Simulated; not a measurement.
Planning a run of the program on ZrSe3 (P2_1/m). The input:

```yaml
crystal:
  lattice:
    - [5.4109, 0.0, 0.0]
    - [0.0, 3.7488, 0.0]
    - [-1.2294209091, 0.0, 9.3636349901]
  atoms:
    - { symbol: Zr, position: [0.285, 0.25, 0.656] }
    - { symbol: Zr, position: [0.715, 0.75, 0.344] }
    - { symbol: Se, position: [0.762, 0.25, 0.554] }
    - { symbol: Se, position: [0.238, 0.75, 0.446] }
    - { symbol: Se, position: [0.456, 0.25, 0.174] }
    - { symbol: Se, position: [0.544, 0.75, 0.826] }
    - { symbol: Se, position: [0.888, 0.25, 0.169] }
    - { symbol: Se, position: [0.112, 0.75, 0.831] }
kpoints:
  mp_grid: { grid: [4, 4, 2] }
hamiltonian:
  xc: r2scan
scf:
  occupations: { method: fixed }
gw:
  n_empty_bands: 308
  ecut_chi: 150
  qp_bands: [v1, c1]
  qp_kpoints: []
  bse:
    transition_bands: [v16, c6]
    qp_source: scissors
    spin: singlet
    broadening: 0.3
    e_max: 8
    de: 0.05
    n_excitons: 12
    scissors: 0.652
```

```sh
dft run input.yaml --threads 3 --pin off --max-ram 92160MiB --backend cuda --events-out ev --progress --plain --runs-dir out --devices 1 --max-vram 13GiB
```

Estimate wall time and host memory on 1 × NVIDIA H100 80GB HBM3 (shared by 6 runs) with 3 threads of AMD EPYC 7R13 (Zen 3), shared host.

It took 53 s; on shared hardware allow 26 s to 1.8 min. Peak host memory was 2.9 GiB. The sizes that set the cost: 4769 plane waves a state, 18 irreducible k points, 368 bands summed, 797 plane waves in the screening, 3072 rows in the electron-hole matrix and 8 SCF cycles.

The kernel grows as the square of the matrix size, and full diagonalisation as its cube.

[Paths, hosts, dates, memory and timing lines, banners, echoed tables and standing remarks are left out of the program output.]

[Logs are printed without paths, hosts, clocks, repeated set-up lines and the standing remarks that a program may print on its own settings, such as how far it seeks lower states.]

[Runs of the session that timed out or met a known fault of the program may be left out.]

[Cells called generated may have been cut or substituted from an entry of the Crystallography Open Database or the Materials Project.]

[Hosts, paths, dates, database ids (printed as entryN), source tags and the programs' standing remarks are cut or masked in the printed files.]
